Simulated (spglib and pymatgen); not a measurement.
**Sr2SiO4: one structure**

This cell was written in a non-standard basis with a shifted origin.

```yaml
crystal:
  lattice:
    - [-5.14711, 7.09729, 9.73680]
    - [-10.82779, 7.09729, 9.73680]
    - [-10.82779, 0.00000, 9.73680]
  atoms:
    - { symbol: O, position: [0.95649, 0.78995, 0.31886] }
    - { symbol: O, position: [0.11636, 0.54246, 0.15513] }
    - { symbol: O, position: [0.95038, 0.20844, 0.79841] }
    - { symbol: O, position: [0.98570, 0.26397, 0.24411] }
    - { symbol: O, position: [0.61025, 0.49793, 0.09770] }
    - { symbol: O, position: [0.08104, 0.66863, 0.52773] }
    - { symbol: O, position: [0.45649, 0.15169, 0.95712] }
    - { symbol: O, position: [0.11025, 0.13619, 0.45944] }
    - { symbol: O, position: [0.45038, 0.74542, 0.26143] }
    - { symbol: O, position: [0.14383, 0.27941, 0.78207] }
    - { symbol: O, position: [0.64383, 0.28755, 0.77393] }
    - { symbol: O, position: [0.92291, 0.00033, 0.64263] }
    - { symbol: O, position: [0.48570, 0.61925, 0.88883] }
    - { symbol: O, position: [0.58104, 0.02391, 0.17245] }
    - { symbol: O, position: [0.61636, 0.07944, 0.61815] }
    - { symbol: O, position: [0.42291, 0.00847, 0.63449] }
    - { symbol: Si, position: [0.20492, 0.44357, 0.56868] }
    - { symbol: Si, position: [0.70492, 0.00121, 0.01104] }
    - { symbol: Si, position: [0.36182, 0.84431, 0.84788] }
    - { symbol: Si, position: [0.86182, 0.28667, 0.40552] }
    - { symbol: Sr, position: [0.67341, 0.59608, 0.44293] }
    - { symbol: Sr, position: [0.45178, 0.47535, 0.90596] }
    - { symbol: Sr, position: [0.61496, 0.81217, 0.51096] }
    - { symbol: Sr, position: [0.11496, 0.81253, 0.51060] }
    - { symbol: Sr, position: [0.89333, 0.69180, 0.97363] }
    - { symbol: Sr, position: [0.39333, 0.37616, 0.28927] }
    - { symbol: Sr, position: [0.17341, 0.91172, 0.12729] }
    - { symbol: Sr, position: [0.95178, 0.47571, 0.90560] }
```

Question: What is the symmetry of this crystal? Give space group, standard cell and sites.

Answer: Monoclinic, point group 2/m, Pearson symbol mP28; the primitive cell holds 28 atoms. Sites, in one of the equivalent choices of origin:

Space group P2₁/c (No. 14); a = 5.6807 Å, b = 7.0973 Å, c = 11.0135 Å, α = γ = 90.00°, β = 117.86°

```
atom  site  symmetry       x       y       z
----  ----  --------  ------  ------  ------
Sr      4e         1  0.0291  0.0002  0.3025
Sr      4e         1  0.3132  0.1578  0.0768
Si      4e         1  0.3400  0.7212  0.0816
O       4e         1  0.3454  0.2685  0.3216
O       4e         1  0.1559  0.8224  0.1418
O       4e         1  0.7566  0.1809  0.0703
O       4e         1  0.2907  0.4959  0.0697
```

The structure is the DFT-relaxed one (GGA, GGA+U or r2SCAN) of Materials Project entry mp-18510. Worked out with spglib and pymatgen to 0.01 Å.
